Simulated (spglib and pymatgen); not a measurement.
# Ce₄Se₃N₂: one structure

Space group C2/c (No. 15); a = 13.181 Å, b = 10.208 Å, c = 6.504 Å, α = 90.00°, β = 90.23°, γ = 90.00°

```tsv
atom	site	symmetry	x	y	z
Ce	8f	1	0.1258	0.3187	0.0287
Ce	8f	1	0.1647	0.0762	0.5750
Se	4e	2	0.0000	0.0977	0.2500
Se	8f	1	0.1170	0.6312	0.0377
N	8f	1	0.2944	0.3749	0.0834
```

Question: Which reflections appear in the electron diffraction pattern down [100]?

Answer: one of each Friedel pair, out to 0.61 1/Å (kinematic intensities, thin crystal, no double diffraction; above 0.5 % of the strongest):

```csv
hkl,g (1/Å),d (Å),I (%)
021,0.249,4.015,1.8
0 2 -1,0.249,4.015,1.8
002,0.307,3.252,100
022,0.365,2.743,3.7
0 2 -2,0.365,2.743,3.7
040,0.392,2.552,45
042,0.498,2.008,7.0
0 4 -2,0.498,2.008,7.0
023,0.501,1.995,21
0 2 -3,0.501,1.995,21
043,0.605,1.652,3.8
0 4 -3,0.605,1.652,3.8
061,0.608,1.646,1.3
0 6 -1,0.608,1.646,1.3
004,0.615,1.626,7.9
```

Coordinates from mp-1105809 of the Materials Project (computed, not measured). By spglib and pymatgen, symprec 0.01 Å.
